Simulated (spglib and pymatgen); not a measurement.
Simulated powder pattern, Cu Kα, λ = 1.54184 Å (kinematic, ideal powder, no thermal factors, no anomalous dispersion; the 14 strongest lines at most, above 1 %, up to 2θ = 90°):

```csv
2θ (°),I/Imax (%)
18.47,100
24.78,39
27.62,73
28.57,14
37.44,25
40.15,83
43.89,16
47.15,16
48.84,23
57.03,12
57.56,21
65.01,16
66.48,14
85.37,15
```

Problem. Pick the candidate that matches the pattern.
A. CuPtO2, Pmmm (No. 47), a = 2.9842 Å, b = 3.1418 Å, c = 5.3049 Å, α = β = γ = 90.00°
B. K2PtO6, R-3, hexagonal axes (No. 148), a = b = 6.4598 Å, c = 9.3736 Å, α = β = 90.00°, γ = 120.00°
C. K3ClO, Pm (No. 6), a = 5.1439 Å, b = 5.1368 Å, c = 5.1467 Å, α = γ = 90.00°, β = 90.46°
D. K2PtS15, Cc (No. 9), a = 15.2416 Å, b = 9.9433 Å, c = 12.5924 Å, α = γ = 90.00°, β = 91.81°

Solution. B, K2PtO6, R-3, hexagonal axes (No. 148), a = b = 6.4598 Å, c = 9.3736 Å, α = β = 90.00°, γ = 120.00°

Other candidates: K2PtS15, DFT-relaxed, Materials Project mp-652663; CuPtO2, DFT-relaxed, Materials Project mp-996954; K3ClO, DFT-relaxed, Materials Project mp-1223812.

Coordinates from mp-1080119 of the Materials Project (computed, not measured). Analysis: spglib and pymatgen, 0.01 Å.
